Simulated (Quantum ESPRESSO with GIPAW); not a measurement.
# K2NaYF6: reducing one 19F shielding tensor by hand

A GIPAW calculation (PBEsol, plane-wave PAW, Quantum ESPRESSO with GIPAW in a patched development version; no macroscopic shape term) gives this shielding tensor, in ppm and Cartesian axes, for one F site of K2NaYF6 (atom 5; bound to YNaK4; site symmetry 4mm):

```
    158.10        0.00        0.00
      0.00      158.10        0.00
      0.00        0.00      372.21
```

The cell is the Fm-3m form of a database entry, atoms relaxed, static and at 0 K.

Shifts follow from reference lines fitted to measured solids with this functional and these files. 19F: δ = (90.6 − σ) / 1.258, zero at CFCl3, fitted to 14 measured values, from BaF2, BaLiF3, CdF2, InF3, K3YF6, KF, LiF, MgF2 and NaF and others, with a scatter of 7.1 ppm r.m.s. (CaF2 and ScF3 fall off this line, as semilocal functionals put their cations' empty d or f shells too low, and are left out), on σ without the shape term. Kinds of site that fitted badly were split off after the misses were seen, so the scatter is that of the points kept.

**Task.** Find the isotropic shielding, the principal values, span and skew, and the reduced anisotropy and asymmetry, and turn them into shifts.

1. The isotropic value is a third of the trace: (158.10 + 158.10 + 372.21) / 3 = 229.5 ppm.

2. Line positions depend to first order on the symmetric part alone, (σ + σᵀ)/2, which here differs from the tensor by rounding at most. Less the isotropic value it is

```
    -71.37        0.00        0.00
      0.00      -71.37        0.00
      0.00        0.00      142.74
```

3. For this traceless matrix D, let p = tr(D²)/6 = 5094 and q = det(D)/2 = 363536. With φ = arccos(q / p^(3/2)) / 3 = 0.00°, the eigenvalues are 2√p cos(φ + 120°·m): 142.7, -71.4 and -71.4. So σ11 = 158.1, σ22 = 158.1 and σ33 = 372.2 ppm.

4. Span Ω = σ33 − σ11 = 214.1 ppm. Skew κ = 3(σ_iso − σ22)/Ω = 1.00.

5. In the Haeberlen order, zz is the value farthest from σ_iso (372.2), yy the nearest (158.1). The reduced anisotropy is σ_zz − σ_iso = 142.7 ppm and η = (σ_yy − σ_xx)/(σ_zz − σ_iso) = 0.00. η = 0 and κ = ±1 follow from the axis through the site.

6. On the shift scale δ = (90.6 − σ) / 1.258: δ_iso = -110.5 ppm, δ11 = -53.7, δ22 = -53.7, δ33 = -224.0 ppm. From the shielding alone, a static powder pattern of a rigid site has its edges at δ11 and δ33 and its peak at δ22; dipolar couplings among these abundant spins would blur it. The line's scatter, 7.1 ppm, is the least error to expect on δ_iso. The slope was fitted to isotropic values, so its use on principal values is an assumption.

Wall times in the study that this comes from, which may hold more runs than are used here (PBEsol, K2NaYF6, 10 atoms), all on 4 MPI ranks of Arm Neoverse V1, shared host:

| program | run | k-mesh | cutoff | runs | wall time |
| --- | --- | --- | --- | --- | --- |
| Quantum ESPRESSO's pw.x | SCF | 3×3×3 | 75 Ry | 1 | 42 s |
| Quantum ESPRESSO's pw.x | relaxation of atoms | 3×3×3 | 65 Ry | 1 | 99 s |
| Quantum ESPRESSO | SCF | 3×3×3 | 75 Ry | 2 | 47 to 48 s each |
| Quantum ESPRESSO's gipaw.x | NMR shieldings | 3×3×3 | 75 Ry | 2 | 7.3 to 7.4 min each |
| Quantum ESPRESSO | SCF | 4×4×4 | 75 Ry | 1 | 65 s |
| Quantum ESPRESSO's gipaw.x | NMR shieldings | 4×4×4 | 75 Ry | 1 | 14 min |

Each time is that of one step. Some steps read the files of earlier runs, which need not all be listed here.

[Banner, clock, file and message-heading lines were taken out of the pw.x and gipaw.x logs.]

[Logs are printed without paths, hosts, clocks, repeated set-up lines and the standing remarks that a program may print on its own settings, such as how far it seeks lower states.]

[Hosts, paths, dates, database ids (printed as entryN), source tags and the programs' standing remarks are cut or masked in the printed files.]

[This study's Quantum ESPRESSO runs used a patched development version (8.0dev).]
